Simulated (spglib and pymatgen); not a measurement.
## Sr₃Ag₂ structure problem

```yaml
crystal:
  lattice:
    - [4.99392, 2.88324, 6.21826]
    - [-4.99392, 2.88324, 6.21826]
    - [0.00000, -5.76648, 6.21826]
  atoms:
    - { symbol: Sr, position: [0.11207, 0.83382, 0.33722] }
    - { symbol: Sr, position: [0.88793, 0.16618, 0.66278] }
    - { symbol: Sr, position: [0.33722, 0.11207, 0.83382] }
    - { symbol: Sr, position: [0.66278, 0.88793, 0.16618] }
    - { symbol: Sr, position: [0.83382, 0.33722, 0.11207] }
    - { symbol: Sr, position: [0.16618, 0.66278, 0.88793] }
    - { symbol: Sr, position: [0.50000, 0.50000, 0.50000] }
    - { symbol: Sr, position: [0.70549, 0.70549, 0.70549] }
    - { symbol: Sr, position: [0.29451, 0.29451, 0.29451] }
    - { symbol: Ag, position: [0.08725, 0.46027, 0.63914] }
    - { symbol: Ag, position: [0.91275, 0.53973, 0.36086] }
    - { symbol: Ag, position: [0.63914, 0.08725, 0.46027] }
    - { symbol: Ag, position: [0.36086, 0.91275, 0.53973] }
    - { symbol: Ag, position: [0.46027, 0.63914, 0.08725] }
    - { symbol: Ag, position: [0.53973, 0.36086, 0.91275] }
```

### Question
Compute the reciprocal basis b1, b2, b3 (a_i·b_j = 2π δ_ij).

### Answer
rows in 1/Å:
```
 0.6291   0.3632   0.3368
-0.6291   0.3632   0.3368
 0.0000  -0.7264   0.3368
```

Zone volume 0.4617 Å⁻³.

### Question
Reduce the Γ-centred 6×6×6 Monkhorst–Pack mesh by symmetry and time reversal: how many points are left?

### Answer
40 of 216.

The structure is the DFT-relaxed one (GGA, GGA+U or r2SCAN) of Materials Project entry mp-30357. Analysis: spglib and pymatgen, 0.01 Å.
